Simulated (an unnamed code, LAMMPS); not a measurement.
# Which site? a vacancy of K in glassy 35SiO2-35B2O3-15MgO-15K2O (mol %) (92 atoms), part 4 of 4

Aim: make a vacancy of K at several sites of glassy 35SiO2-35B2O3-15MgO-15K2O (mol %) (92 atoms), relax each, and compare their energies.

unnamed code; Kohn-Sham DFT, PBE, PAW (set soft_2), plane waves.

The cell: 9 Si, 18 B, 4 Mg, 8 K and 53 O. The quench rate of 20 K/ps far exceeds what a furnace or splat quench reaches. The network of bonds at the start is that of the classical potential that made the cell. Sampling is at Γ alone, for a cell whose shortest periodic width is 11 Å.

So far. Step 2 (Single point at the start): The r.m.s. force at the start is 0.98 eV/Å. Step 3 (Relaxation): The relaxation converged after 46 steps, 8.95 eV below its start, with a largest force component of 0.044 eV/Å.

### 5. Vacancy of K, site K34

The site has 6 bonded neighbours (O6) at 2.85 Å on average, by cutoffs that count no bonds between two metal atoms or like ions. The change is made in the relaxed cell and the atoms are relaxed again, with spin allowed.

Input file input.yaml:

```yaml
crystal:
  lattice:
    - [10.55479, 0.0, 0.0]
    - [0.0, 10.55479, 0.0]
    - [0.0, 0.0, 10.55479]
  atoms:
    [... atom lines 1 to 30 left out ...]
    - { symbol: Mg, position: [0.27568, 0.49023, 0.42071] }
    - { symbol: K, position: [0.5185, 0.27395, 0.42086] }
    - { symbol: K, position: [0.86323, 0.05219, 0.47598] }
    - { symbol: K, position: [0.96457, 0.95167, 0.85589] }
    - { symbol: K, position: [0.48545, 0.96641, 0.24603] }
    - { symbol: K, position: [0.42772, 0.72069, 0.05951] }
    - { symbol: K, position: [0.7872, 0.26531, 0.7766] }
    [... atom lines 38 to 91 left out ...]
magnetization:
  spin_polarized: true
kpoints:
  mp_grid: { grid: [1, 1, 1] }
hamiltonian:
  xc: pbe
scf:
  occupations: { method: fermi_dirac, width: 0.025 }
  lower_state_search: "off"
output:
  forces: true
  eigenvalues: true
relax:
  f_tol: 0.05
  max_steps: 90
```

On the command line:

```console
> dft run input.yaml --threads 4 --pin off --max-ram 8192MiB --backend cpu --events-out ev --progress --plain --runs-dir out
```

Numbers of over 12 decimals in the logs are rounded to 6 here.

Log:

```text
[...]
Crystal: 91 atoms, lattice volume = 1175.842 Å³
Basis set: ecut = 420 eV, 22983 PW (Γ), exchange–correlation on 144×144×144 points (8 copies of the dense FFT grid, shifted against one another)
Bands: 349, of which v1, the nominal top of the filled ones, is band 256 counted from 1 (255 counted from 0)
Symmetry: 1 space group operations
[...]
k-points: 1
[...]
Starting moments: Σ|m| = 3.6 μB on 6 of 91 sites
[...]
SCF iter   1: F=—  HF=-57193.256691 eV  |F-HF|=—  |Δ(HF+E_count)|=         —  Δρ=5.08e-2 (↑4.57e-2 ↓5.08e-2)  dr2=1.35e2  dr2_m=1.39e0  M=0.037 μB ∫|m|=0.629 μB  β_m=0.30  ethr=3.10e-3  ⟨swp⟩=7.5  Hψ=3405  notcnv=0  defer=132
[...]
spin=Collinear: Kerker preconditioning applied to the charge; magnetization (m = ρ↑ − ρ↓) channel mixes plain (no charge-response kernel on spin).
SCF iter   2: F=—  HF=-57173.816453 eV  |F-HF|=—  |Δ(HF+E_count)|=    1.94e1  Δρ=3.21e-2 (↑2.97e-2 ↓3.21e-2)  dr2=7.19e1  dr2_m=7.62e-1  M=0.877 μB ∫|m|=1.269 μB  β_m=0.30  ethr=3.10e-3  ⟨swp⟩=2.0  Hψ=1163  notcnv=0  defer=176
[...]
spin=Collinear: Resta preconditioning applied to the charge; magnetization (m = ρ↑ − ρ↓) channel mixes plain (no charge-response kernel on spin).
SCF iter   3: F=—  HF=-57158.124834 eV  |F-HF|=—  |Δ(HF+E_count)|=    1.57e1  Δρ=1.99e-2 (↑1.78e-2 ↓1.99e-2)  dr2=3.13e1  dr2_m=4.50e-1  M=0.163 μB ∫|m|=0.573 μB  β_m=0.30  ethr=3.10e-3  ⟨swp⟩=3.0  Hψ=1046  notcnv=0  defer=176
[...]
SCF iter  15: F=—  HF=-57150.017715 eV  |F-HF|=—  |Δ(HF+E_count)|=   6.89e-3  Δρ=3.71e-3 (↑1.13e-3 ↓3.71e-3)  dr2=2.87e-1  dr2_m=4.23e-2  M=0.845 μB ∫|m|=0.928 μB  β_m=0.30  ethr=2.42e-5  ⟨swp⟩=2.5  Hψ=720  notcnv=0  defer=176
[...]
spin-set hold released at iteration 15 (site moments contracting): the magnetisation degrees of freedom join the quasi-Newton model from the next iteration; the mixer history was flushed
SCF iter  16: F=—  HF=-57150.085877 eV  |F-HF|=—  |Δ(HF+E_count)|=   6.82e-2  Δρ=8.37e-3 (↑1.26e-3 ↓8.37e-3)  dr2=1.59e0  dr2_m=1.58e-1  M=1.000 μB ∫|m|=1.094 μB  β_m=0.15  ethr=2.42e-5  ⟨swp⟩=3.0  Hψ=1054  notcnv=0  defer=176  recentre
[...]
SCF iter  28: F=-57150.021265 eV  HF=-57150.021266 eV  |F-HF|=8.56e-7  |Δ(HF+E_count)|=   3.20e-7  Δρ=6.86e-6 (↑1.60e-6 ↓6.86e-6)  dr2=9.83e-7  dr2_m=1.26e-7  M=0.984 μB ∫|m|=1.074 μB  ethr=1.41e-9  ⟨swp⟩=2.0  Hψ=1690  notcnv=0
SCF 1 converged in 28 iterations: F = -57150.021265 eV  dr2 = 9.83e-7
[...]
relax step   1: F+E_penalty+E_count = -57150.02126549 eV  Δ(F+E_penalty+E_count) = +0.000e0 eV  max|allowed force component| = 1.414e0 eV/Å  Δτ_max = 0.0000 Å  (28 SCF iters, dr2 threshold 6.25e-5 eV, accepted)
[... from here on, the SCF cycles and remarks between the steps are left out ...]
relax step   2: F+E_penalty+E_count = -57150.24837286 eV  Δ(F+E_penalty+E_count) = -2.271e-1 eV  max|allowed force component| = 1.016e0 eV/Å  Δτ_max = 0.1973 Å  (17 SCF iters, dr2 threshold 1.00e-4 eV, accepted)
relax step   3: F+E_penalty+E_count = -57150.34889184 eV  Δ(F+E_penalty+E_count) = -1.005e-1 eV  max|allowed force component| = 4.700e-1 eV/Å  Δτ_max = 0.1544 Å  (15 SCF iters, dr2 threshold 6.45e-5 eV, accepted)
relax step   4: F+E_penalty+E_count = -57150.39475289 eV  Δ(F+E_penalty+E_count) = -4.586e-2 eV  max|allowed force component| = 3.251e-1 eV/Å  Δτ_max = 0.1071 Å  (17 SCF iters, dr2 threshold 4.73e-5 eV, accepted)
relax step   5: F+E_penalty+E_count = -57150.43610380 eV  Δ(F+E_penalty+E_count) = -4.135e-2 eV  max|allowed force component| = 2.545e-1 eV/Å  Δτ_max = 0.1215 Å  (17 SCF iters, dr2 threshold 2.26e-5 eV, accepted)
relax step   6: F+E_penalty+E_count = -57150.46565646 eV  Δ(F+E_penalty+E_count) = -2.955e-2 eV  max|allowed force component| = 2.242e-1 eV/Å  Δτ_max = 0.1096 Å  (15 SCF iters, dr2 threshold 3.10e-5 eV, accepted)
relax step   7: F+E_penalty+E_count = -57150.48964057 eV  Δ(F+E_penalty+E_count) = -2.398e-2 eV  max|allowed force component| = 2.108e-1 eV/Å  Δτ_max = 0.1081 Å  (16 SCF iters, dr2 threshold 3.08e-5 eV, accepted)
relax step   8: F+E_penalty+E_count = -57150.50948345 eV  Δ(F+E_penalty+E_count) = -1.984e-2 eV  max|allowed force component| = 2.682e-1 eV/Å  Δτ_max = 0.0854 Å  (14 SCF iters, dr2 threshold 3.45e-5 eV, accepted)
relax step   9: F+E_penalty+E_count = -57150.53092557 eV  Δ(F+E_penalty+E_count) = -2.144e-2 eV  max|allowed force component| = 1.792e-1 eV/Å  Δτ_max = 0.0910 Å  (10 SCF iters, dr2 threshold 6.36e-5 eV, accepted)
relax step  10: F+E_penalty+E_count = -57150.55765299 eV  Δ(F+E_penalty+E_count) = -2.673e-2 eV  max|allowed force component| = 1.859e-1 eV/Å  Δτ_max = 0.1722 Å  (15 SCF iters, dr2 threshold 1.43e-5 eV, accepted)
relax step  11: F+E_penalty+E_count = -57150.58404532 eV  Δ(F+E_penalty+E_count) = -2.639e-2 eV  max|allowed force component| = 1.709e-1 eV/Å  Δτ_max = 0.1949 Å  (16 SCF iters, dr2 threshold 1.54e-5 eV, accepted)
relax step  12: F+E_penalty+E_count = -57150.60716672 eV  Δ(F+E_penalty+E_count) = -2.312e-2 eV  max|allowed force component| = 1.276e-1 eV/Å  Δτ_max = 0.1665 Å  (14 SCF iters, dr2 threshold 2.47e-5 eV, accepted)
relax step  13: F+E_penalty+E_count = -57150.62445721 eV  Δ(F+E_penalty+E_count) = -1.729e-2 eV  max|allowed force component| = 1.227e-1 eV/Å  Δτ_max = 0.0374 Å  (14 SCF iters, dr2 threshold 9.08e-6 eV, accepted)
relax step  14: F+E_penalty+E_count = -57150.64669807 eV  Δ(F+E_penalty+E_count) = -2.224e-2 eV  max|allowed force component| = 1.465e-1 eV/Å  Δτ_max = 0.0665 Å  (13 SCF iters, dr2 threshold 8.39e-6 eV, accepted)
relax step  15: F+E_penalty+E_count = -57150.66444087 eV  Δ(F+E_penalty+E_count) = -1.774e-2 eV  max|allowed force component| = 2.084e-1 eV/Å  Δτ_max = 0.1088 Å  (14 SCF iters, dr2 threshold 1.98e-5 eV, accepted)
relax step  16: F+E_penalty+E_count = -57150.68341851 eV  Δ(F+E_penalty+E_count) = -1.898e-2 eV  max|allowed force component| = 1.732e-1 eV/Å  Δτ_max = 0.0858 Å  (13 SCF iters, dr2 threshold 4.34e-5 eV, accepted)
relax step  17: F+E_penalty+E_count = -57150.69812823 eV  Δ(F+E_penalty+E_count) = -1.471e-2 eV  max|allowed force component| = 1.072e-1 eV/Å  Δτ_max = 0.0612 Å  (12 SCF iters, dr2 threshold 2.07e-5 eV, accepted)
relax step  18: F+E_penalty+E_count = -57150.70534835 eV  Δ(F+E_penalty+E_count) = -7.220e-3 eV  max|allowed force component| = 6.018e-2 eV/Å  Δτ_max = 0.0458 Å  (13 SCF iters, dr2 threshold 4.41e-6 eV, accepted)
relax step  19: F+E_penalty+E_count = -57150.70963201 eV  Δ(F+E_penalty+E_count) = -4.284e-3 eV  max|allowed force component| = 6.683e-2 eV/Å  Δτ_max = 0.0330 Å  (17 SCF iters, accepted)
relax step  20: F+E_penalty+E_count = -57150.70107909 eV  Δ(F+E_penalty+E_count) = +8.553e-3 eV  max|allowed force component| = 1.178e-1 eV/Å  Δτ_max = 0.0904 Å  (18 SCF iters, rejected (line search))
relax step  21: F+E_penalty+E_count = -57150.71293325 eV  Δ(F+E_penalty+E_count) = -3.301e-3 eV  max|allowed force component| = 3.532e-2 eV/Å  Δτ_max = 0.0348 Å  (19 SCF iters, accepted)
SCF converged after 19 iterations
Magnetization: 0.9815 μB (255.9908 up, 255.0092 down)
Absolute magnetization: 1.0857 μB (∫|ρ↑−ρ↓|, with the PAW one-centre terms)
[...]
Per-site moments (μB) at R_I (Å): [(-1.908440941467688e-6, 0.665945), (-7.373721809622558e-5, 0.670937), (9.541864408895012e-6, 0.658613), (2.506024412725239e-6, 0.661442), (0.000115008, 0.669591), [...]
Free energy (F): -57150.712933 eV
[...]
Internal energy: -57150.687334 eV  (E = F + TS)
E sigma→0 (E₀):  -57150.700134 eV
Entropy (-TS):   -0.025599 eV (-0.281 meV/atom)
Fermi energy:    3.204869 eV
[...]
--- Forces (eV/Å), atoms counted from 1 ---
  atom   1  Si     0.00488743     0.01633334    -0.00797656
  atom   2  Si    -0.00620181     0.00582593     0.00002646
  atom   3  Si     0.00843165     0.00600511     0.00020150
  atom   4  Si    -0.01674120     0.01226305     0.00276097
  atom   5  Si     0.00727056    -0.00139699    -0.01306296
  atom   6  Si    -0.01095176    -0.02459001    -0.01937131
  atom   7  Si    -0.03135425    -0.00731796    -0.01958840
  atom   8  Si    -0.00752031    -0.00548020    -0.00729492
  atom   9  Si    -0.00070307     0.00202858     0.01535947
  atom  10  B      0.00011402     0.00069755    -0.00350808
  atom  11  B     -0.01812769    -0.02392376     0.02151414
  atom  12  B      0.00537747    -0.00260441    -0.00801846
  atom  13  B      0.00441752    -0.00294459    -0.00476440
  atom  14  B      0.00324848    -0.00488039    -0.00140570
[...]
atom  90  O      0.00147929    -0.00515148     0.00538610
  atom  91  O     -0.00750681     0.00941826    -0.00402699
  max |Σ_I F_I| component: 3.99e-5 eV/Å
--- Band table (eV) ---
[...]
--- Relaxed structure (21 steps of the walk, 20 accepted, 0 SCFs on fresh bases) ---
  F+E_penalty+E_count = -57150.71293325 eV   max|allowed force component| = 3.532e-2 eV/Å
  atoms:
    - { symbol: Si, position: [0.026901, 0.120429, 0.204704] }
    - { symbol: Si, position: [0.131185, 0.217372, 0.947834] }
    - { symbol: Si, position: [0.410447, 0.686099, 0.582666] }
    - { symbol: Si, position: [0.925998, 0.502177, 0.105790] }
[...]
- { symbol: O, position: [0.201243, 0.633669, 0.978975] }
```

Elapsed: 10 min, on 4 threads of Arm Neoverse V2, shared host; peak memory 2.3 GiB.

The relaxation converged after 21 steps, 0.692 eV below its start, with a largest force component of 0.035 eV/Å.

The surroundings of the place of the removed atom, after relaxation: 13 atoms, nearest first, with positions taken from that point. Atoms keep their numbers of the cell before the removal, where the removed atom was number 34.

```csv
atom,x,y,z,distance (Å),bonds,moment (μB)
O42,1.27,-1.66,1.30,2.46,3,0.01
O80,-0.22,2.44,0.16,2.46,4,0.01
K35,1.97,1.00,1.15,2.49,5,0.00
B16,0.23,-1.45,2.25,2.69,3,0.00
O51,0.02,-0.25,2.77,2.79,4,0.06
O88,-2.69,-0.90,0.18,2.84,2,0.00
Si7,-1.79,2.34,-0.05,2.95,4,0.00
O55,-2.68,1.33,0.92,3.13,2,0.00
O63,-1.28,-2.56,-1.34,3.16,3,0.00
O53,-2.03,2.02,-1.70,3.33,3,0.00
Si3,-2.72,-1.64,-1.23,3.41,4,0.00
K33,1.37,2.35,-2.07,3.42,4,0.00
B12,-3.35,0.12,0.90,3.47,3,0.00
```

The column of bonds counts only the pairs O-B within 1.83 Å, O-Si within 2.12 Å, O-K within 3.15 Å, O-Mg within 2.52 Å; other neighbours, such as metal atoms beside each other in a compound, aren't counted, and periodic images can show an atom twice.

The largest move is 1.27 Å, by K35.

### 6. Vacancy of K, site K32

The site has 10 bonded neighbours (O10) at 2.96 Å on average. 

Input and log are left out; they have the form of those shown for this kind of step.

Wall time 13 min (4 threads of Arm Neoverse V2, shared host); peak memory 2.3 GiB.

The relaxation converged after 27 steps, 0.693 eV below its start, with a largest force component of 0.047 eV/Å.

The surroundings of the place of the removed atom, after relaxation: 10 atoms, nearest first, with positions taken from that point. Atoms keep their numbers of the cell before the removal, where the removed atom was number 32.

```csv
atom,x,y,z,distance (Å),bonds,moment (μB)
O81,2.55,0.59,-0.70,2.71,3,0.00
K33,2.23,-1.22,1.08,2.76,5,0.00
O61,-2.03,-1.86,-0.30,2.77,3,0.02
O74,1.86,1.60,1.33,2.79,3,0.00
O53,-0.49,-2.40,1.43,2.84,3,0.00
O69,-0.81,2.52,-1.04,2.84,3,0.00
O57,-2.89,0.39,-0.46,2.96,3,0.04
O68,-0.15,1.11,-2.77,2.99,2,0.00
B11,-1.11,1.86,-2.20,3.09,3,0.00
B22,-1.77,-2.48,0.88,3.17,3,0.00
```

The column of bonds counts only the pairs O-B within 1.83 Å, O-Si within 2.12 Å, O-K within 3.15 Å, O-Mg within 2.62 Å; other neighbours, such as metal atoms beside each other in a compound, aren't counted, and periodic images can show an atom twice.

The largest move is 1.86 Å, by K33.

### 7. Vacancy of K, site K37

The site has 7 bonded neighbours (O7) at 2.87 Å on average. 

Input and log are left out; they have the form of those shown for this kind of step.

The job ended after 8.6 min (4 threads of Arm Neoverse V2, shared host; peak memory 2.3 GiB).

The relaxation was stopped at its limit after 14 steps, 0.861 eV below its start, with a largest force component of 0.12 eV/Å.

The surroundings of the place of the removed atom, after relaxation: 11 atoms, nearest first, with positions taken from that point. Atoms keep their numbers of the cell before the removal, where the removed atom was number 37.

```csv
atom,x,y,z,distance (Å),bonds
K36,0.06,1.99,-0.10,1.99,5
O92,-2.28,-0.89,-0.80,2.57,2
O51,2.29,0.91,-1.06,2.69,4
O90,2.18,-1.50,-1.03,2.84,2
O77,-0.26,-2.46,-1.60,2.94,2
O79,-2.04,1.46,1.60,2.98,3
O65,-1.86,1.17,-2.12,3.05,3
B16,2.76,-0.28,-1.39,3.10,3
O62,-1.36,-2.60,1.06,3.12,2
B11,-0.09,-2.72,1.65,3.18,3
B15,-2.86,0.29,-1.40,3.20,4
```

The column of bonds counts only the pairs O-B within 1.83 Å, O-Si within 1.98 Å, O-K within 3.15 Å, O-Mg within 2.62 Å; other neighbours, such as metal atoms beside each other in a compound, aren't counted, and periodic images can show an atom twice.

The largest move is 2.22 Å, by K36.

### 8. Vacancy of K, site K33

The site has 6 bonded neighbours (O6) at 2.87 Å on average. 

Input and log are left out; they have the form of those shown for this kind of step.

Run time: 4.4 min. Hardware: 4 threads of Arm Neoverse V2, shared host; peak memory 2.3 GiB.

The relaxation was stopped at its limit after 8 steps, 0.538 eV below its start, with a largest force component of 0.16 eV/Å.

The surroundings of the place of the removed atom, after relaxation: 10 atoms, nearest first, with positions taken from that point. Atoms keep their numbers of the cell before the removal, where the removed atom was number 33.

```csv
atom,x,y,z,distance (Å)
O64,1.17,1.60,1.44,2.45
O40,2.09,-0.40,1.73,2.74
O44,0.15,0.95,-2.63,2.80
B18,2.65,-1.22,0.72,3.00
O76,2.07,-2.21,0.06,3.03
O54,2.40,1.15,-1.47,3.04
K34,-1.54,-2.10,1.61,3.06
O81,-1.01,2.83,-1.14,3.21
B23,2.31,1.02,2.14,3.31
Mg29,2.16,2.56,-0.05,3.35
```

The largest move is 0.92 Å, by K34.

### 9. The sites compared

All these cells hold the same atoms, so their energies can be compared with no chemical potential.

```csv
site,neighbours,mean distance (Å),atoms within 6 Å,energy over the best site (eV),before relaxation (eV),gain on relaxing (eV),moment (μB)
K34,O6,2.85,57,0.00,0.00,0.69,1.0
K37 *,O7,2.87,72,0.30,0.47,0.86,-
K33 *,O6,2.87,62,0.40,0.24,0.54,-
K32,O10,2.96,71,0.50,0.51,0.69,1.0
```

* The relaxation didn't finish, so this cell's energy would fall further, and differences against it can move either way. Neighbours are those of the relaxed host within 3.43 Å (O-K); other pairs aren't counted.

### 10. Outcome

The cheapest site is K34 (6 neighbours, O6); the dearest, K32 (10 neighbours, O10), costs 0.50 eV more. By coordination the energies over the best site are 0.00 to 0.40 eV with 6 neighbours, 0.30 eV with 7 neighbours and 0.50 eV with 10 neighbours. At K37 (largest move 2.2 Å) and K32 (largest move 1.9 Å) other atoms changed place, so the end state is more than the plain defect. Relaxation gains 0.54 to 0.86 eV and leaves the best site the same.

Caveats: Defects are neutral and interact with their images. The reference ran with gaussian smearing of 0.025 eV, but 4 of the 4 defect cells with fermi-dirac smearing of 0.025 eV, spin polarised. In a disordered cell the relaxation can also rearrange atoms far from the site. In the spin-polarised runs the search for a state of lower energy was switched off. Only 4 of the 8 K sites were tried; unless symmetry makes the others alike to these, a cheaper one may exist. A local or semilocal functional tends to spread out the unpaired spin of such defects.

The DFT runs together took 43 min of wall time.

[Logs are printed without paths, hosts, clocks, repeated set-up lines and the standing remarks that a program may print on its own settings, such as how far it seeks lower states.]

[Hosts, paths, dates, database ids (printed as entryN), source tags and the programs' standing remarks are cut or masked in the printed files.]
